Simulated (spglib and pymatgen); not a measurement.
Space group I4/mmm (No. 139); a = b = 4.0496 Å, c = 26.8986 Å, α = β = γ = 90.00°

| atom | site | symmetry | x | y | z |
|---|---|---|---|---|---|
| La | 4e | 4mm | 0.0000 | 0.0000 | 0.2960 |
| La | 2a | 4/mmm | 0.0000 | 0.0000 | 0.0000 |
| Cu | 8g | 2mm. | 0.0000 | 0.5000 | 0.0939 |
| P | 4e | 4mm | 0.0000 | 0.0000 | 0.4580 |
| P | 4e | 4mm | 0.0000 | 0.0000 | 0.1381 |
| O | 4d | -4m2 | 0.0000 | 0.5000 | 0.2500 |

Q: List the strongest reflections for Co Kα radiation (λ = 1.79026 Å).

A: Simulated powder pattern, Co Kα, λ = 1.79026 Å (kinematic, ideal powder, no thermal factors, no anomalous dispersion; the 30 strongest lines at most, above 1 %, up to 2θ = 90°):

| 2θ (°) | I/Imax (%) | hkl |
|---|---|---|
| 7.63 | 3.1 | (002) |
| 15.30 | 2.8 | (004) |
| 23.04 | 3.2 | (006) |
| 28.07 | 57 | (103) |
| 32.12 | 21 | (105) |
| 36.43 | 12 | (110) |
| 37.28 | 7.0 | (112) |
| 37.46 | 100 | (107) |
| 38.88 | 30 | (0 0 10) |
| 39.72 | 59 | (114) |
| 43.55 | 79 | (116) |
| 50.63 | 3.2 | (1 0 11) |
| 52.47 | 64 | (200) |
| 58.13 | 18 | (1 0 13) |
| 60.56 | 15 | (213) |
| 60.95 | 23 | (1 1 12) |
| 62.87 | 6.2 | (215) |
| 66.24 | 38 | (217) |
| 67.19 | 25 | (2 0 10) |
| 68.26 | 17 | (1 1 14) |
| 74.80 | 9.6 | (1 0 17) |
| 75.91 | 2.0 | (2 1 11) |
| 76.26 | 7.3 | (1 1 16) |
| 77.39 | 20 | (220) |
| 79.92 | 1.8 | (2 0 14) |
| 82.12 | 14 | (2 1 13) |
| 83.45 | 5.0 | (0 0 20) |
| 84.23 | 3.1 | (303) |
| 88.69 | 2.6 | (310) |
| 89.31 | 9.3 | (307) |

Coordinates from mp-6309 of the Materials Project (computed, not measured). (spglib and pymatgen; tolerance 0.01 Å.)
